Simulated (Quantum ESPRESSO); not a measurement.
Cs2KBiBr6, space group Fm-3m (No. 225):

```
BiCs2KBr6
1.0
    0.00000     6.04152     6.04152
    6.04152     0.00000     6.04152
    6.04152     6.04152     0.00000
K Cs Bi Br
1 2 1 6
Direct
  0.50000   0.50000   0.50000
  0.75000   0.75000   0.75000
  0.25000   0.25000   0.25000
  0.00000   0.00000   0.00000
  0.76252   0.23748   0.23748
  0.23748   0.76252   0.76252
  0.23748   0.76252   0.23748
  0.76252   0.23748   0.76252
  0.23748   0.23748   0.76252
  0.76252   0.76252   0.23748
```
Geometry: a computed entry of the Materials Project; it was not checked against measured cells. It is Cs2KBiBr6 in Fm-3m; whether this form has been observed was not checked. Stability against distortions was not tested.

```json
[
 {"site": "K", "Wyckoff letter": "b", "site symmetry": "m-3m"},
 {"site": "Cs", "Wyckoff letter": "c", "site symmetry": "-43m"},
 {"site": "Bi", "Wyckoff letter": "a", "site symmetry": "m-3m"},
 {"site": "Br", "Wyckoff letter": "e", "site symmetry": "4mm"}
]
```

Cores are frozen. Against all-electron runs on small test molecules, this scheme's |Vzz| missed by −5 % on Br.

**Question.** Where does symmetry force the field gradient to vanish or to be axial, and what does a PBE PAW density (pw.x of a modified build of Quantum ESPRESSO, JTH datasets) with the all-electron reconstruction of Petrilli and co-workers give?

**Answer.** 
```
site                                by symmetry  Vzz (a.u.)   η_Q
----  -----------------------------------------  ----------  ----
K                         vanishes (cubic site)           0     –
Cs                        vanishes (cubic site)           0     –
Bi                        vanishes (cubic site)           0     –
Br    axial, η = 0 (an axis of order 3 or more)       2.114  0.00
```
